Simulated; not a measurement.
**Predicting one run from its neighbours: the energy against the cutoff, Li2O (I4mm, 3 atoms in the cell)**

```xyz
3
Lattice="0.0000 2.2984 2.2984 2.2984 0.0000 2.2984 2.2984 2.2984 0.0000" Properties=species:S:1:pos:R:3 pbc="T T T"
Li     1.1492     1.1492     1.1492
Li     3.4477     3.4477     3.4477
O      0.0000     0.0000     0.0500
```

Level of theory: LDA (PW92), default PAW files made with PBE (plane waves).

Base settings: basis.ecutwfc = 30.9 Ry; kpoints.mp_grid.grid = 9 9 9; hamiltonian.xc = lda; hamiltonian.pseudopotentials = {kind: paw} (the program's default PAW files); scf.occupations.method = fermi_dirac; scf.occupations.width = 0.0015 Ry.

The last step of the ladder, which sets the zero, is basis.ecutwfc = 74.2 Ry.

The starting cell has typed, rounded lattice constants, without a prior relaxation at this level. Its lattice was rescaled by up to half a per cent. One atom was moved a little off its site on purpose.

An empirical form for the window shown: the miss falls exponentially with the largest wave vector, which goes as √cutoff: ln(ΔF) = a + b·√cutoff.

| basis.ecutwfc | √cutoff (√Ry) | F less the last step's (meV/atom) | ln of it |
|---|---|---|---|
| 16.9 Ry | 4.111 | 1138.20 | 7.037 |
| 18.4 Ry | 4.290 | ? | ? |
| 21.7 Ry | 4.658 | 202.05 | 5.309 |
| 24.6 Ry | 4.960 | 62.96 | 4.142 |
| 27.9 Ry | 5.282 | 14.92 | 2.703 |

Fit the line to the 4 rows given and predict the withheld one.

Means: x̄ = 4.7527, ȳ = 4.7977. Σ(x − x̄)(y − ȳ) = -2.730 and Σ(x − x̄)² = 0.7439, so b = -3.670 and a = ȳ − b·x̄ = 22.240; ΔF halves for each 0.19 in √cutoff. The largest residual of the fitted rows is 0.16. At x = 4.290 the line gives 6.496, that is 662 meV/atom. The run gave 680.30 meV/atom, a miss of 18.30 meV/atom (3 %). The table is a window of a longer ladder. The rows were chosen because the form fits them, the withheld one included, so this shows the method and is no test of the form.

Left out of this page: 10 runs of the series outside the window shown, repeating another row's setting, or not comparable.

Keys are those of the program.
